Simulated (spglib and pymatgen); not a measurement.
CsTmZnSe3: a form to analyse

```cif
data_Cs4Se12Tm4Zn4
_chemical_formula_sum 'Cs4 Tm4 Zn4 Se12'
_space_group_name_H-M_alt 'Cmcm'
_space_group_IT_number 63
_space_group_name_Hall '-C 2c 2'
_cell_length_a 4.13927
_cell_length_b 16.27435
_cell_length_c 10.91196
_cell_angle_alpha 90.000
_cell_angle_beta 90.000
_cell_angle_gamma 90.000
loop_
_atom_site_label
_atom_site_type_symbol
_atom_site_symmetry_multiplicity
_atom_site_Wyckoff_symbol
_atom_site_fract_x
_atom_site_fract_y
_atom_site_fract_z
_atom_site_occupancy
Cs1 Cs 4 c 0.00000 0.74231 0.25000 1
Tm1 Tm 4 a 0.00000 0.00000 0.00000 1
Zn1 Zn 4 c 0.00000 0.46041 0.25000 1
Se1 Se 8 f 0.00000 0.38479 0.05601 1
Se2 Se 4 c 0.00000 0.05399 0.25000 1
```

Question: Compute the powder pattern for neutron radiation (λ = 1.5401 Å).

Answer: Simulated powder pattern, neutron, λ = 1.5401 Å (kinematic, ideal powder, no thermal factors, coherent scattering alone; the 30 strongest lines at most, above 1 %, up to 2θ = 90°):

| 2θ (°) | d (Å) | I/Imax (%) | hkl |
|---|---|---|---|
| 10.86 | 8.137 | 85 | (020) |
| 26.82 | 3.321 | 36 | (023) |
| 27.07 | 3.291 | 37 | (130) |
| 27.31 | 3.262 | 28 | (042) |
| 28.29 | 3.151 | 100 | (131) |
| 31.72 | 2.818 | 33 | (132) |
| 32.79 | 2.728 | 37 | (004) |
| 33.21 | 2.695 | 20 | (113) |
| 35.03 | 2.559 | 23 | (150) |
| 38.83 | 2.317 | 64 | (152) |
| 43.18 | 2.093 | 23 | (153) |
| 43.69 | 2.070 | 47 | (200) |
| 47.66 | 1.906 | 23 | (082) |
| 50.10 | 1.819 | 79 | (135)+(006) |
| 51.56 | 1.771 | 69 | (173) |
| 52.01 | 1.756 | 22 | (223) |
| 52.29 | 1.748 | 17 | (242) |
| 55.68 | 1.649 | 29 | (204) |
| 59.18 | 1.560 | 31 | (0 10 2) |
| 66.63 | 1.402 | 27 | (282) |
| 70.93 | 1.327 | 21 | (331) |
| 73.09 | 1.293 | 24 | (048) |
| 73.21 | 1.291 | 20 | (118) |
| 76.38 | 1.246 | 44 | (2 10 2) |
| 76.98 | 1.237 | 22 | (352) |
| 77.10 | 1.236 | 30 | (177) |
| 77.91 | 1.225 | 21 | (196) |
| 84.97 | 1.140 | 34 | (335) |
| 86.10 | 1.128 | 35 | (373) |
| 89.20 | 1.097 | 45 | (248)+(316) |

The structure is the DFT-relaxed one (GGA, GGA+U or r2SCAN) of Materials Project entry mp-505713. By spglib and pymatgen, symprec 0.01 Å.
